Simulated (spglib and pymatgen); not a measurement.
Input:

```xyz
12
Lattice="6.2713 0.0000 0.0000 0.0000 6.2713 0.0000 0.0000 0.0000 6.2713" Properties=species:S:1:pos:R:3 pbc="T T T"
Fe     3.1357     3.1357     0.0000
Fe     0.0000     3.1357     3.1357
Fe     0.0000     0.0000     0.0000
Fe     3.1357     0.0000     3.1357
Te     0.8274     5.4440     2.3083
Te     5.4440     0.8274     3.9630
Te     2.3083     0.8274     5.4440
Te     3.9630     5.4440     0.8274
Te     3.9630     3.9630     3.9630
Te     2.3083     2.3083     2.3083
Te     5.4440     2.3083     0.8274
Te     0.8274     3.9630     5.4440
```

**Question.** Reduce this cell to its standard setting and name the space group.

**Answer.** Cubic, point group m-3, Pearson symbol cP12; the primitive cell holds 12 atoms. Sites, in one of the equivalent choices of origin:

Space group Pa-3 (No. 205); a = 6.2713 Å, b = 6.2713 Å, c = 6.2713 Å, α = 90.00°, β = 90.00°, γ = 90.00°

```
atom  site  symmetry       x       y       z
----  ----  --------  ------  ------  ------
Fe      4a      .-3.  0.0000  0.0000  0.0000
Te      8c       .3.  0.3681  0.3681  0.3681
```

The structure is the DFT-relaxed one (GGA, GGA+U or r2SCAN) of Materials Project entry mp-1102002. Analysis: spglib and pymatgen, 0.01 Å.
